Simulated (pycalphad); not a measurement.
CALPHAD calculation (pycalphad, COST 507 light-alloy database (1999)), 1 atm. These are 1990s assessments: newer ones move some temperatures and phases. Phase fractions are per mole of atoms.

### Question
Give the equilibrium state of Mg-0.96Cu-0.55Zn (at.%) at 475 K.

### Answer
```
T = 475.00 K, P = 101325 Pa, N = 1 mol of atoms
G = -17088 J/mol, H = 4222 J/mol, S = 44.86 J/(mol K)  (SER reference)
chemical potentials (J/mol): Mg -16658, Cu -44581, Zn -46166
phase             fraction      x(Mg)      x(Cu)      x(Zn)
HCP_A3              0.9706     0.9988   3.67e-06     0.0012
CUMG2               0.0169     0.6667     0.3333       none
LAVES_C15           0.0125     0.3337     0.3174     0.3489
```

### Question
Give the equilibrium state of Mg-0.96Cu-0.55Zn (at.%) at 875 K.

### Answer
```
T = 875.00 K, P = 101325 Pa, N = 1 mol of atoms
G = -39035 J/mol, H = 17916 J/mol, S = 65.09 J/(mol K)  (SER reference)
chemical potentials (J/mol): Mg -38344, Cu -81283, Zn -89099
phase             fraction      x(Mg)      x(Cu)      x(Zn)
HCP_A3              0.7576     0.9985   0.000163     0.0013
LIQUID              0.2424     0.9424     0.0391     0.0185
```

Database names, with the compositions (at.%) that they take in these runs: CUMG2: Mg 67 Cu 33; LAVES_C15: Zn 32-36 Mg 33 Cu 30-34. HCP_A3 is hcp. An entry "none" or "no" means that the model of the phase leaves that element out.
